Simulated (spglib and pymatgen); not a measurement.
Space group P4mm (No. 99); a = 3.928 Å, b = 3.928 Å, c = 10.234 Å, α = 90.00°, β = 90.00°, γ = 90.00°

```csv
atom,site,symmetry,x,y,z
Eu,1a,4mm,0.0000,0.0000,0.9975
Eu,1b,4mm,0.5000,0.5000,0.5011
Co,2c,2mm.,0.0000,0.5000,0.2559
Co,2c,2mm.,0.0000,0.5000,0.7490
Si,1a,4mm,0.0000,0.0000,0.6363
Si,1a,4mm,0.0000,0.0000,0.3659
Si,1b,4mm,0.5000,0.5000,0.8588
Ge,1b,4mm,0.5000,0.5000,0.1305
```

**Question.** Generate every atomic position in the conventional cell.

**Answer.** 10 atoms, in fractional coordinates:

| atom | x | y | z |
|---|---|---|---|
| Eu | 0.0000 | 0.0000 | 0.9975 |
| Eu | 0.5000 | 0.5000 | 0.5011 |
| Co | 0.0000 | 0.5000 | 0.2559 |
| Co | 0.5000 | 0.0000 | 0.2559 |
| Co | 0.0000 | 0.5000 | 0.7490 |
| Co | 0.5000 | 0.0000 | 0.7490 |
| Si | 0.0000 | 0.0000 | 0.6363 |
| Si | 0.0000 | 0.0000 | 0.3659 |
| Si | 0.5000 | 0.5000 | 0.8588 |
| Ge | 0.5000 | 0.5000 | 0.1305 |

Structure: Materials Project mp-1225466, relaxed with DFT. (spglib and pymatgen; tolerance 0.01 Å.)
